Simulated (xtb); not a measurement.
Job for xtb: GFN2-xTB on CH4BBrO (SMILES COBBr), a point of a torsion scan.

```
$ xtb mol.xyz --gfn 2 --sp --chrg 0 --uhf 0
8

C     -1.20790971     0.07368802     0.12303594
O      0.10444813     0.01775539    -0.37413126
B      1.28428959    -0.13525109     0.17686115
Br     1.69986537    -1.68025598     1.21152364
H     -1.40769797     1.09190629     0.46390809
H     -1.35587951    -0.62873816     0.95130181
H     -1.88994205    -0.17707390    -0.69048630
H      2.19005099     0.49887558    -0.22081135
```

Output:

```
[...]
           -------------------------------------------------
          |                Calculation Setup                |
           -------------------------------------------------



           -------------------------------------------------
          |                 G F N 2 - x T B                 |
           -------------------------------------------------

        Reference                      10.1021/acs.jctc.8b01176
      * Hamiltonian:
        H0-scaling (s, p, d)           1.850000    2.230000    2.230000
        zeta-weighting                 0.500000
      * Dispersion:
        s8                             2.700000
        a1                             0.520000
        a2                             5.000000
        s9                             5.000000
      * Repulsion:
        kExp                           1.500000    1.000000
        rExp                           1.000000
      * Coulomb:
        alpha                          2.000000
        third order                    shell-resolved
        anisotropic                    true
        a3                             3.000000
        a5                             4.000000
        cn-shift                       1.200000
        cn-exp                         4.000000
        max-rad                        5.000000


          ...................................................
          :                      SETUP                      :
          :.................................................:
          :  # basis functions                  26          :
          :  # atomic orbitals                  25          :
          :  # shells                           13          :
          :  # electrons                        24          :
          :  max. iterations                   250          :
          :  Hamiltonian                  GFN2-xTB          :
          :  restarted?                      false          :
          :  GBSA solvation                  false          :
          :  PC potential                    false          :
          :  electronic temp.          300.0000000     K    :
          :  accuracy                    1.0000000          :
          :  -> integral cutoff          0.2500000E+02      :
          :  -> integral neglect         0.1000000E-07      :
          :  -> SCF convergence          0.1000000E-05 Eh   :
          :  -> wf. convergence          0.1000000E-03 e    :
          :  Broyden damping             0.4000000          :
          :  net charge                          0          :
          :  unpaired electrons                  0          :
          ...................................................

 iter      E             dE          RMSdq      gap      omega  full diag
   1    -13.5230245 -0.135230E+02  0.861E+00    6.61       0.0  T
   2    -13.6830138 -0.159989E+00  0.606E+00    3.38       1.0  T
   3    -13.7046008 -0.215870E-01  0.339E+00    4.98       1.0  T
   4    -13.7169516 -0.123508E-01  0.165E+00    4.13       1.0  T
   5    -13.7258881 -0.893654E-02  0.858E-01    4.61       1.0  T
   6    -13.7268085 -0.920364E-03  0.519E-01    4.52       1.0  T
   7    -13.7269240 -0.115540E-03  0.319E-01    4.41       1.0  T
   8    -13.7272742 -0.350200E-03  0.784E-02    4.51       1.0  T
   9    -13.7272785 -0.424511E-05  0.312E-02    4.54       1.1  T
  10    -13.7272867 -0.825965E-05  0.108E-02    4.52       3.3  T
  11    -13.7272872 -0.495303E-06  0.593E-03    4.52       6.0  T
  12    -13.7272874 -0.209097E-06  0.242E-03    4.52      14.6  T
  13    -13.7272875 -0.369729E-07  0.500E-04    4.52      70.7  T
  14    -13.7272875  0.696524E-09  0.345E-04    4.52     102.5  T

   *** convergence criteria satisfied after 14 iterations ***

         #    Occupation            Energy/Eh            Energy/eV
      -------------------------------------------------------------
         1        2.0000           -0.8303179             -22.5941
       ...           ...                  ...                  ...
         6        2.0000           -0.5741848             -15.6244
         7        2.0000           -0.5181562             -14.0997
         8        2.0000           -0.4951272             -13.4731
         9        2.0000           -0.4831811             -13.1480
        10        2.0000           -0.4367654             -11.8850
        11        2.0000           -0.4216487             -11.4736
        12        2.0000           -0.4126996             -11.2301 (HOMO)
        13                         -0.2465039              -6.7077 (LUMO)
        14                         -0.0815644              -2.2195
        15                          0.0150825               0.4104
        16                          0.0393953               1.0720
        17                          0.0462454               1.2584
       ...                                ...                  ...
        25                          0.6917145              18.8225
      -------------------------------------------------------------
                  HL-Gap            0.1661957 Eh            4.5224 eV
             Fermi-level           -0.3296017 Eh           -8.9689 eV

 SCC (total)                   0 d,  0 h,  0 min,  0.004 sec
 SCC setup                      ...        0 min,  0.000 sec (  1.948%)
 Dispersion                     ...        0 min,  0.000 sec (  0.956%)
 classical contributions        ...        0 min,  0.000 sec (  0.351%)
 integral evaluation            ...        0 min,  0.001 sec ( 15.026%)
 iterations                     ...        0 min,  0.002 sec ( 53.888%)
 molecular gradient             ...        0 min,  0.001 sec ( 26.159%)
 printout                       ...        0 min,  0.000 sec (  1.511%)

         :::::::::::::::::::::::::::::::::::::::::::::::::::::
         ::                     SUMMARY                     ::
         :::::::::::::::::::::::::::::::::::::::::::::::::::::
         :: total energy             -13.631689941100 Eh    ::
         :: gradient norm              0.031831152709 Eh/a0 ::
         :: HOMO-LUMO gap              4.522414853520 eV    ::
         ::.................................................::
         :: SCC energy               -13.727286168839 Eh    ::
         :: -> isotropic ES            0.049225862077 Eh    ::
         :: -> anisotropic ES         -0.002149015781 Eh    ::
         :: -> anisotropic XC         -0.015376622413 Eh    ::
         :: -> dispersion             -0.003752967296 Eh    ::
         :: repulsion energy           0.095596227740 Eh    ::
         :: add. restraining           0.000000000000 Eh    ::
         :: total charge               0.000000000000 e     ::
         :::::::::::::::::::::::::::::::::::::::::::::::::::::

           -------------------------------------------------
          |                Property Printout                |
           -------------------------------------------------

    * Orbital Energies and Occupations

         #    Occupation            Energy/Eh            Energy/eV
      -------------------------------------------------------------
         1        2.0000           -0.8303179             -22.5941
         2        2.0000           -0.7367626             -20.0483
         3        2.0000           -0.6681669             -18.1817
         4        2.0000           -0.5956118             -16.2074
         5        2.0000           -0.5775308             -15.7154
         6        2.0000           -0.5741848             -15.6244
         7        2.0000           -0.5181562             -14.0997
         8        2.0000           -0.4951272             -13.4731
         9        2.0000           -0.4831811             -13.1480
        10        2.0000           -0.4367654             -11.8850
        11        2.0000           -0.4216487             -11.4736
        12        2.0000           -0.4126996             -11.2301 (HOMO)
        13                         -0.2465039              -6.7077 (LUMO)
        14                         -0.0815644              -2.2195
        15                          0.0150825               0.4104
        16                          0.0393953               1.0720
        17                          0.0462454               1.2584
        18                          0.0537268               1.4620
        19                          0.0893293               2.4308
        20                          0.1152562               3.1363
        21                          0.1720871               4.6827
        22                          0.1763965               4.8000
        23                          0.3810815              10.3698
       ...                                ...                  ...
        25                          0.6917145              18.8225
      -------------------------------------------------------------
                  HL-Gap            0.1661957 Eh            4.5224 eV
             Fermi-level           -0.3296017 Eh           -8.9689 eV

     #   Z          covCN         q      C6AA      α(0)
     1   6 C        3.629     0.044    20.242     6.479
     2   8 O        1.657    -0.312    19.215     5.917
     3   5 B        2.580     0.423    16.095     6.837
     4  35 Br       0.866    -0.238   191.529    22.314
     5   1 H        0.924     0.056     2.248     2.345
     6   1 H        0.924     0.056     2.248     2.345
     7   1 H        0.924     0.069     2.100     2.266
     8   1 H        0.937    -0.098     5.472     3.657

 Mol. C6AA /au·bohr⁶  :       1117.161752
 Mol. C8AA /au·bohr⁸  :      40950.193600
 Mol. α(0) /au        :         52.160979


Wiberg/Mayer (AO) data.
largest (>0.10) Wiberg bond orders for each atom

 ---------------------------------------------------------------------------
     #   Z sym  total        # sym  WBO       # sym  WBO       # sym  WBO
 ---------------------------------------------------------------------------
     1   6 C    3.924 --     7 H    0.979     6 H    0.978     5 H    0.974
                             2 O    0.955
     2   8 O    2.361 --     3 B    1.315     1 C    0.955
     3   5 B    3.333 --     2 O    1.315     4 Br   1.016     8 H    0.955
     4  35 Br   1.086 --     3 B    1.016
     5   1 H    0.997 --     1 C    0.974
     6   1 H    0.997 --     1 C    0.978
     7   1 H    0.995 --     1 C    0.979
     8   1 H    0.990 --     3 B    0.955
 ---------------------------------------------------------------------------

Topologies differ in total number of bonds
Writing topology from bond orders to xtbtopo.mol

molecular dipole:
                 x           y           z       tot (Debye)
 q only:       -0.840       0.578      -0.073
   full:       -1.163       1.491      -0.659       5.090
molecular quadrupole (traceless):
                xx          xy          yy          xz          yz          zz
 q only:        1.802       2.576      -1.730      -1.933       2.633      -0.072
  q+dip:        3.976       8.686      -4.853      -5.611       9.539       0.876
   full:        3.581       7.939      -4.750      -5.734       9.730       1.169


           -------------------------------------------------
          | TOTAL ENERGY              -13.631689941100 Eh   |
          | GRADIENT NORM               0.031831152709 Eh/α |
          | HOMO-LUMO GAP               4.522414853520 eV   |
           -------------------------------------------------

------------------------------------------------------------------------
------------------------------------------------------------------------
 total:
 SCF:
Note: The following floating-point exceptions are signalling: IEEE_UNDERFLOW_FLAG IEEE_DENORMAL
normal termination of xtb
```

The run finished.

Cost: very roughly 0.020 core-seconds.
